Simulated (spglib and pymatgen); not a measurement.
Given:

```xyz
6
Lattice="5.4979 0.0000 0.0000 -2.7490 4.7613 0.0000 0.0000 0.0000 6.8293" Properties=species:S:1:pos:R:3 pbc="T T T"
Sm     0.0000     0.0000     0.0000
Sm     0.0000     0.0000     3.4147
Sm     0.0000     3.1742     5.1220
Sm     2.7490     1.5871     1.7073
Tl     0.0000     3.1742     1.7073
Tl     2.7490     1.5871     5.1220
```

Q: Determine the space group and list the independent atoms.

A: Hexagonal, point group 6/mmm, Pearson symbol hP6; the primitive cell holds 6 atoms. Sites, in one of the equivalent choices of origin:

Space group P6₃/mmc (No. 194); a = 5.498 Å, b = 5.498 Å, c = 6.829 Å, α = 90.00°, β = 90.00°, γ = 120.00°

```json
[
 {"atom": "Sm", "site": "2a", "symmetry": "-3m.", "x": "0.0000", "y": "0.0000", "z": "0.0000"},
 {"atom": "Sm", "site": "2d", "symmetry": "-6m2", "x": "0.6667", "y": "0.3333", "z": "0.2500"},
 {"atom": "Tl", "site": "2c", "symmetry": "-6m2", "x": "0.3333", "y": "0.6667", "z": "0.2500"}
]
```

Coordinates from mp-319 of the Materials Project (computed, not measured). Analysis: spglib and pymatgen, 0.01 Å.
